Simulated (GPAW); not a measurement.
**CaMg2Te3 (ordered alloy, started on the rocksalt lattice) (P-3m1): G0W0 with GPAW, start to end**

How does a plane-wave GW calculation on CaMg2Te3 (ordered alloy, started on the rocksalt lattice) (P-3m1) run from the first input to the gap?

Calculated with GPAW 26.7.0; PBE and many-body steps on it, plane waves.

The structure was built from a prototype and need not be the compound's stable phase.

### 1. The starting structure

The structure is trigonal, space group P-3m1 (No. 164). Conventional cell: a = 4.327 Å, b = 4.327 Å, c = 10.590 Å, α = 90.00°, β = 90.00°, γ = 120.00°. Mg has 6 Te at 2.99 to 3.02 Å nearest. Te has 6 Mg at 3.02 Å nearest. Te has 3 Mg at 2.99 Å and 3 Ca at 3.17 Å nearest. Nearest to Ca lie 6 Te at 3.17 Å. Farther neighbours and most contacts between anions are not listed.

The structure was relaxed with PBE. The structure type comes from a generator and need not be one that this composition takes. The runs that relaxed it are not among those shown. Spin-orbit coupling is left out unless a step names it.

### 2. Ground state

This step: GPAW 26.7.0; DFT, PBE, plane waves, PAW.

The ground-state density comes first.

Input file run.py:

```python
import json
import numpy as np
from gpaw.mpi import world
from ase import Atoms
from gpaw import GPAW, PW, FermiDirac

atoms = Atoms(['Mg', 'Te', 'Mg', 'Te', 'Ca', 'Te'],
    cell=[[4.3269167734, 0.0000000000, 0.0000000000],
      [-2.1634583867, 3.7472198458, 0.0000000000],
      [0.0000000000, 0.0000000000, 10.5900990619]],
    scaled_positions=[[0.6666666667, 0.3333333333, 0.6609705606],
      [0.0000000000, 1.0000000000, 0.5000000000],
      [0.3333333333, 0.6666666667, 0.3390294394],
      [0.6666666667, 0.3333333333, 0.1840341939],
      [0.0000000000, 1.0000000000, 0.0000000000],
      [0.3333333333, 0.6666666667, 0.8159658061]],
    pbc=(True, True, True))
calc = GPAW(mode=PW(450),
    xc='PBE',
    kpts={'size': (6, 6, 2), 'gamma': True},
    occupations=FermiDirac(0.001),
    nbands=-9,
    convergence={'density': 1e-6, 'bands': -3},
    maxiter=100,
    txt='gs.txt')
atoms.calc = calc
res = {'energy': atoms.get_potential_energy()}
kpts = calc.get_ibz_k_points()
res['kpts'] = kpts
res['eigenvalues'] = [calc.get_eigenvalues(kpt=k) for k in range(len(kpts))]
res['n_electrons'] = calc.get_number_of_electrons()
calc.write('gs.gpw')

if world.rank == 0:
    with open('result.json', 'w') as f:
        json.dump(res, f, default=lambda x: x.tolist())
```

Launch:

```console
mpirun -n 4 gpaw python run.py
```

Numbers of over 12 decimals in the logs are rounded to 6 here.

Log:

```text
__  _  _
 | _ |_)|_||  |
 |__||  | ||/\| - 26.7.0

Input parameters:
  mode=PW(ecut=450.000000),
  convergence={'density': 1e-06, 'bands': -3},
  kpts=MonkhorstPack(size=(6, 6, 2), gamma=True),
  maxiter=100,
  nbands=-9,
  occupations=Occupations(name='fermi-dirac', width=0.001, fixmagmom=False),
  xc=XC(name='PBE')
  [... matrices ...]
Diagonalizing LCAO Hamiltonian
Converting LCAO to pw mode

             Te

                 Mg
         Te

             Mg

                 Te
         Ca

Atoms  # Å, Bohr magnetons
|   | symbol |         x |        y |        z |    initial magnetic moments |
| 0 |     Mg |  2.163458 | 1.249073 | 6.999744 | ( 0.0000,  0.0000,  0.0000) |
| 1 |     Te | -2.163458 | 3.747220 | 5.295050 | ( 0.0000,  0.0000,  0.0000) |
| 2 |     Mg | -0.000000 | 2.498147 | 3.590355 | ( 0.0000,  0.0000,  0.0000) |
| 3 |     Te |  2.163458 | 1.249073 | 1.948940 | ( 0.0000,  0.0000,  0.0000) |
| 4 |     Ca | -2.163458 | 3.747220 | 0.000000 | ( 0.0000,  0.0000,  0.0000) |
| 5 |     Te | -0.000000 | 2.498147 | 8.641159 | ( 0.0000,  0.0000,  0.0000) |

Unit cell  # Å
| periodic |         x |        y |         z |   lengths |     angles |
|      yes |  4.326917 | 0.000000 |  0.000000 |  4.326917 |  90.000000 |
|      yes | -2.163458 | 3.747220 |  0.000000 |  4.326917 |  90.000000 |
|      yes |  0.000000 | 0.000000 | 10.590099 | 10.590099 | 120.000000 |

Number of symmetries: 12
Symmetry operations  # r_c * U_cc + t_c -> r_c
|    | kind |            matrix            |
|  0 |  σ   |  1, 1, 0,  0,-1, 0,  0, 0, 1 |
|  1 |  S6  |  1, 1, 0, -1, 0, 0,  0, 0,-1 |
|  2 |  E   |  1, 0, 0,  0, 1, 0,  0, 0, 1 |
|  3 |  C2  |  1, 0, 0, -1,-1, 0,  0, 0,-1 |
|  4 |  C2  |  0, 1, 0,  1, 0, 0,  0, 0,-1 |
|  5 |  C3  |  0, 1, 0, -1,-1, 0,  0, 0, 1 |
|  6 |  S6  |  0,-1, 0,  1, 1, 0,  0, 0,-1 |
|  7 |  σ   |  0,-1, 0, -1, 0, 0,  0, 0, 1 |
|  8 |  σ   | -1, 0, 0,  1, 1, 0,  0, 0, 1 |
|  9 |  i   | -1, 0, 0,  0,-1, 0,  0, 0,-1 |
| 10 |  C3  | -1,-1, 0,  1, 0, 0,  0, 0, 1 |
| 11 |  C2  | -1,-1, 0,  0, 1, 0,  0, 0,-1 |

BZ-sampling:
  Number of BZ points: 72
  Number of IBZ points: 14

  Monkhorst-Pack size: [6, 6, 2]
  Monkhorst-Pack shift: [0.083333, 0.083333, 0.25]

K-points  # in reciprocal-cell coordinates
|     |                                coordinates |     weight |
|   0 | (  0.00000000,   0.00000000,   0.00000000) | 0.01388889 |
|   1 | (  0.00000000,   0.00000000,   0.50000000) | 0.01388889 |
|   2 | (  0.16666667,   0.00000000,   0.00000000) | 0.08333333 |
|   3 | (  0.16666667,   0.00000000,   0.50000000) | 0.08333333 |
|   4 | (  0.33333333,  -0.16666667,   0.00000000) | 0.08333333 |
|   5 | (  0.33333333,  -0.16666667,   0.50000000) | 0.08333333 |
|   6 | (  0.33333333,   0.00000000,   0.00000000) | 0.08333333 |
|   7 | (  0.33333333,   0.00000000,   0.50000000) | 0.08333333 |
|   8 | (  0.33333333,   0.33333333,   0.00000000) | 0.02777778 |
|   9 | (  0.33333333,   0.33333333,   0.50000000) | 0.02777778 |
| ... |                                            |            |
|  13 | (  0.50000000,   0.50000000,   0.50000000) | 0.04166667 |

Plane wave coefficients: 3751
Cutoff: 450.000000 eV

Spin-components: 1 (collinear spins)
Bands:           33
Projectors:      30
Spin-degeneracy: 2
Datatype:        complex128

  Storage: CPU
  Wave functions: 27_461_280 bytes (6_865_320 per core)
  Projectors: 24_964_800 bytes (6_241_200 per core)
  [... matrices ...]
Parallelization:
  kpt:    4
  domain: 1
  band:   1

Density:
  Valence electrons: 48.0
  Components: 1
  Grid points: [24 24 54]
  Charge: 0.0  # |e|

Potential:
  Grid points: [24 24 54]

species:
  Mg:
    name:    Magnesium
    Z:       12.0
    valence: 10
    core:    2
    charge:  0.0  # [|e|]
    compensation charges:
      type: gauss
      rc: 0.33  # [Å]
      lmax: 2
    cutoffs:
      filter: 1.86  # [Å]
      core: 0.54  # [Å]
    projectors
    | kind |    occ | energy [eV] | rcut [Å] |
    |   2s |  2.000 |     -79.840 |    1.090 |
    |   3s |  2.000 |      -4.705 |    1.090 |
    |   2p |  6.000 |     -46.613 |    1.085 |
    |   3p |  0.000 |      -1.330 |    1.085 |
    |    d |        |       0.000 |    1.037 |

    Using partial waves for Mg as LCAO basis

  Te:
    name:    Tellurium
    Z:       52.0
    valence: 6
    core:    46
    charge:  0.0  # [|e|]
    compensation charges:
      type: gauss
      rc: 0.36  # [Å]
      lmax: 2
    cutoffs:
      filter: 2.09  # [Å]
      core: 3.17  # [Å]
    projectors
    | kind |    occ | energy [eV] | rcut [Å] |
    |   5s |  2.000 |     -15.089 |    1.180 |
    |   5p |  4.000 |      -5.955 |    1.196 |
    |    s |        |      12.123 |    1.180 |
    |    p |        |      21.256 |    1.196 |
    |    d |        |       0.000 |    1.238 |

    Using partial waves for Te as LCAO basis

  Ca:
    name:    Calcium
    Z:       20.0
    valence: 10
    core:    10
    charge:  0.0  # [|e|]
    compensation charges:
      type: gauss
      rc: 0.37  # [Å]
      lmax: 2
    cutoffs:
      filter: 2.10  # [Å]
      core: 1.17  # [Å]
    projectors
    | kind |    occ | energy [eV] | rcut [Å] |
    |   3s |  2.000 |     -47.086 |    1.175 |
    |   4s |  2.000 |      -3.766 |    1.175 |
    |   3p |  6.000 |     -28.008 |    1.154 |
    |    p |        |      -0.797 |    1.154 |
    |    d |        |       0.000 |    0.937 |

    Using partial waves for Ca as LCAO basis

Reference energy: -583782.209311  # eV

eigensolver:
  PPCG
  Converge bands: -3
  niter=2

density mixing:
  MSR1-Mixer
  Pratt-step length: 0.05
  Maximum mixing coefficient: 0.75
  Old densities: 10
  SVD Regularization: 0.005
  Good broyden scale: 1.0
  Trust region scale: 1.0
  Backstep threshold: 4.0
  History deletion threshold: 6.0
  Fourier metric: weight=20.0, sigma=0.015

occupation numbers:
  Fermi-Dirac:
    width: 0.0010  # eV

poisson solver:
  ecut: 3600.000000  # eV

xc functional:
  name: PBE with 2 nearest neighbor stencil

Initialization done in: 1.573 s

convergence criteria:
- Maximum integral of absolute [dens]ity change: 1e-06 electrons / valence electron
- Maximum [total energy] change in last 3 cyles: 0.0005 eV / valence electron
- Maximum integral of absolute [eigenst]ate change: 4e-08 eV^2 / valence electron
maximum number of iterations: 100

SCF iterations
|iter     |     time |      energy | eigst |  dens |
|iter:   1|  |  -21.587167 | +0.72 |       |
|iter:   2|  |  -21.625875 | +0.16 | -1.23 |
|iter:   3|  |  -21.593639 | -0.35 | -1.27 |
|iter:   4|  |  -21.323944 | -0.07 | -1.54 |
|iter:   5|  |  -21.307969 | -1.26 | -1.75 |
|iter:   6|  |  -21.298962 | -1.74 | -2.07 |
|iter:   7|  |  -21.298777c| -1.51 | -2.75 |
|iter:   8|  |  -21.298802c| -1.98 | -3.29 |
|iter:   9|  |  -21.298804c| -2.67 | -3.80 |
|iter:  10|  |  -21.298805c| -2.89 | -4.35 |
|iter:  11|  |  -21.298805c| -3.00 | -5.06 |
|iter:  12|  |  -21.298805c| -2.91 | -5.64 |
|iter:  13|  |  -21.298805c| -4.12 | -6.35c|
|iter:  14|  |  -21.298805c| -4.51 | -6.93c|
|iter:  15|  |  -21.298805c| -4.66 | -7.61c|
|iter:  16|  |  -21.298805c| -4.98 | -8.29c|
|iter:  17|  |  -21.298805c| -5.24 | -8.73c|
|iter:  18|  |  -21.298805c| -5.55 | -9.10c|
|iter:  19|  |  -21.298805c| -6.08 | -9.31c|
|iter:  20|  |  -21.298805c| -6.05 | -9.56c|
|iter:  21|  |  -21.298805c| -6.54 | -9.80c|
|iter:  22|  |  -21.298805c| -6.65 | -9.96c|
|iter:  23|  |  -21.298805c| -6.82 |-10.25c|
|iter:  24|  |  -21.298805c| -6.98 |-10.08c|
|iter:  25|  |  -21.298805c| -7.09 |-10.65c|
|iter:  26|  |  -21.298805c| -7.19 |-10.33c|
|iter:  27|  |  -21.298805c| -7.34 |-10.71c|
|iter:  28|  |  -21.298805c| -7.50c|-10.94c|

Converged in 28 steps
SCF loop duration: 28.983 s (1.035 s/step)
Energy contributions relative to reference atoms: (reference = -583782.209311)
  [... matrices ...]
Energy contributions:
  Kinetic:          31.113019
  Coulomb:         -26.862781
  Zero:             -0.006342
  External:          0.000000
  Xc:              -25.542700
  Entropy:          -0.000000
  Spinorbit:         0.000000
  ----------------------------
  Free energy:     -21.298805
  Extrapolated:    -21.298805

dipole moment: (-49.069379, 28.330007, -34.970304)  # |e|*Ang

Fermi level: 5.448
Eigenvalues  # (at kpt = [0.000, 0.000, 0.000])
| band index |      eig [eV] | occ [0-2] |
|          0 |       -71.623 |     2.000 |
|        ... |               |           |
|         16 |         1.373 |     2.000 |
|         17 |         3.820 |     2.000 |
|         18 |         3.820 |     2.000 |
|         19 |         4.113 |     2.000 |
|         20 |         4.113 |     2.000 |
|         21 |         4.528 |     2.000 |
|         22 |         4.528 |     2.000 |
|         23 |         4.637 |     2.000 |
|         24 |         6.714 |     0.000 |
[...]
|         28 |         8.018 |     0.000 |
|         29 |         8.450 |     0.000 |
|         30 |         8.483 |     0.000 |
|         31 |         8.483 |     0.000 |
|         32 |        10.331 |     0.000 |

Gap: 1.057 eV
Transition (v -> c):
  (s=0, k=0, n=23, [0.00, 0.00, 0.00]) -> (s=0, k=12, n=24, [0.50, 0.50, 0.00])
Direct/indirect transitions are different
Direct gap: 1.741 eV
Transition at: (s=0, k=12, n=23, [0.50, 0.50, 0.00])
# Writing to gs.gpw (mode='')
  [... matrices ...]
```

Run time: 32 s. Hardware: 4 MPI ranks of Arm Neoverse V1, shared host; peak memory 0.83 GiB; 2.2 min of CPU time.

Numbers from this step:

| Property | Result |
| --- | --- |
| total energy | -21.30 eV |
| gap | 1.057 eV |
| k of the valence top | 0, 0, 0 |
| k of the conduction bottom | 0.5, 0.5, 0 |
| least direct gap | 1.741 eV |

The gap is indirect, with the least direct gap 0.68 eV higher.

### 3. Empty states on the mesh, 3×3×1 mesh, 147 bands

The sums over transitions need many empty states on a uniform mesh; this step solves for them.

Input file run.py:

```python
import json
import numpy as np
from gpaw.mpi import world
from gpaw import GPAW

calc = GPAW('gs.gpw').fixed_density(kpts={'size': (3, 3, 1), 'gamma': True},
    nbands=171,
    convergence={'bands': 147},
    txt='nscf.txt')
calc.write('full.gpw', mode='all')
res = {}
kpts = calc.get_ibz_k_points()
res['kpts'] = kpts
res['eigenvalues'] = [calc.get_eigenvalues(kpt=k) for k in range(len(kpts))]
res['n_electrons'] = calc.get_number_of_electrons()

if world.rank == 0:
    with open('result.json', 'w') as f:
        json.dump(res, f, default=lambda x: x.tolist())
```

Launch:

```console
mpirun -n 4 gpaw python run.py
```

Log:

```text
Diagonalizing LCAO Hamiltonian
Converting LCAO to pw mode
convergence criteria:
- Maximum integral of absolute [eigenst]ate change: 4e-08 eV^2 / valence electron
maximum number of iterations: 100

SCF iterations
|iter     |     time |      energy | eigst |  dens |
|iter:   1|  |             | +3.92 |       |
|iter:   2|  |             | +2.71 |       |
|iter:   3|  |             | +1.68 |       |
[...]
|iter:  14|  |             | -6.82 |       |
|iter:  15|  |             | -7.23 |       |
|iter:  16|  |             | -7.66c|       |
SCF steps: 16
  __  _  _
 | _ |_)|_||  |
 |__||  | ||/\| - 26.7.0

Input parameters:
  mode=PW(ecut=450.000000),
  convergence={'bands': 147},
  gpts=array([24, 24, 54]),
  kpts=MonkhorstPack(size=(3, 3, 1), gamma=True),
  maxiter=100,
  nbands=171,
  occupations=Occupations(name='fermi-dirac', width=0.001, fixmagmom=False),
  parallel={},
  xc=XC(name='PBE')
# Writing to full.gpw (mode='all')
  [... matrices ...]

timing:  # [seconds]
  Total: 0.057  # ━━━━━━━━━━━━━━━━━━━━━━━━━━━━━━━━━━━━━━━━━━━━━━━━━━━━━━━━━━━
```

Wall time 25 s (4 MPI ranks); peak memory 0.75 GiB.

This step gave:

* gap: 1.730 eV
* k of the valence top: 0, 0, 0
* k of the conduction bottom: 0.3333, 0, 0
* least direct gap: 2.076 eV
* k points computed: 3
* lowest point of the top converged band, above the valence top: 37.87 eV

On this mesh the gap is 1.730 eV. The earlier step found 1.057 eV, so this mesh misses an edge.

(Continued in part 2 of 2.)

[Paths, hosts, dates, memory and timing lines, banners, echoed tables and standing remarks are left out of the program output.]

[Logs are printed without paths, hosts, clocks, repeated set-up lines and the standing remarks that a program may print on its own settings, such as how far it seeks lower states.]

[Runs of the session that timed out or met a known fault of the program may be left out.]

[Hosts, paths, dates, database ids (printed as entryN), source tags and the programs' standing remarks are cut or masked in the printed files.]
